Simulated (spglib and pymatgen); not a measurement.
```cif
data_Bi4O4S2
_chemical_formula_sum 'Bi4 S2 O4'
_space_group_name_H-M_alt 'Pnnm'
_space_group_IT_number 58
_space_group_name_Hall '-P 2 2n'
_cell_length_a 3.87730
_cell_length_b 11.96369
_cell_length_c 3.84260
_cell_angle_alpha 90.000
_cell_angle_beta 90.000
_cell_angle_gamma 90.000
loop_
_atom_site_label
_atom_site_type_symbol
_atom_site_symmetry_multiplicity
_atom_site_Wyckoff_symbol
_atom_site_fract_x
_atom_site_fract_y
_atom_site_fract_z
_atom_site_occupancy
Bi1 Bi 4 g 0.08066 0.35612 0.00000 1
S1 S 2 a 0.00000 0.00000 0.00000 1
O1 O 4 g 0.05900 0.24911 0.50000 1
```

### Question
List the strongest reflections for neutron radiation (λ = 1.5401 Å).

### Answer
Simulated powder pattern, neutron, λ = 1.5401 Å (kinematic, ideal powder, no thermal factors, coherent scattering alone; the 30 strongest lines at most, above 1 %, up to 2θ = 90°):

| 2θ (°) | I/Imax (%) | hkl |
|---|---|---|
| 14.79 | 74 | (020) |
| 24.10 | 14 | (110) |
| 24.30 | 21 | (011) |
| 27.38 | 18 | (120) |
| 32.16 | 53 | (130) |
| 32.32 | 69 | (031) |
| 36.13 | 34 | (121) |
| 39.98 | 16 | (131) |
| 44.91 | 100 | (141) |
| 46.81 | 22 | (200) |
| 47.26 | 50 | (002) |
| 47.46 | 37 | (210) |
| 49.79 | 15 | (022) |
| 50.68 | 27 | (151) |
| 55.18 | 32 | (221) |
| 57.15 | 81 | (161) |
| 58.02 | 18 | (231) |
| 58.31 | 38 | (132) |
| 61.98 | 20 | (080) |
| 68.70 | 24 | (202) |
| 69.21 | 42 | (212) |
| 75.12 | 14 | (320) |
| 78.31 | 17 | (033) |
| 78.82 | 15 | (172) |
| 80.13 | 14 | (0 10 0) |
| 81.46 | 28 | (082) |
| 82.23 | 28 | (331) |
| 86.23 | 40 | (143) |
| 89.24 | 20 | (290) |
| 89.85 | 62 | (351) |

Coordinates from mp-27891 of the Materials Project (computed, not measured). Worked out with spglib and pymatgen to 0.01 Å.
